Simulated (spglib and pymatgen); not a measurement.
**NaCeS2 structure problem**

```yaml
crystal:
  lattice:
    - [-2.85807, 2.85807, 5.96779]
    - [2.85807, -2.85807, 5.96779]
    - [2.85807, 2.85807, -5.96779]
  atoms:
    - { symbol: Na, position: [0.00000, 0.00000, 0.00000] }
    - { symbol: Na, position: [0.75000, 0.25000, 0.50000] }
    - { symbol: Ce, position: [0.25000, 0.75000, 0.50000] }
    - { symbol: Ce, position: [0.50000, 0.50000, 0.00000] }
    - { symbol: S, position: [0.73643, 0.73643, 0.00000] }
    - { symbol: S, position: [0.48643, 0.98643, 0.50000] }
    - { symbol: S, position: [0.01357, 0.51357, 0.50000] }
    - { symbol: S, position: [0.26357, 0.26357, 0.00000] }
```

Give the reciprocal lattice vectors (with 2π) and the volume of the Brillouin zone.

rows in 1/Å:
```
0.0000  1.0992  0.5264
1.0992  0.0000  0.5264
1.0992  1.0992  0.0000
```

Zone volume 1.272 Å⁻³.

Reduce the Γ-centred 11×11×11 Monkhorst–Pack mesh by symmetry and time reversal: how many points are left?

126 of 1331.

Coordinates from mp-36536 of the Materials Project (computed, not measured). Worked out with spglib and pymatgen to 0.01 Å.
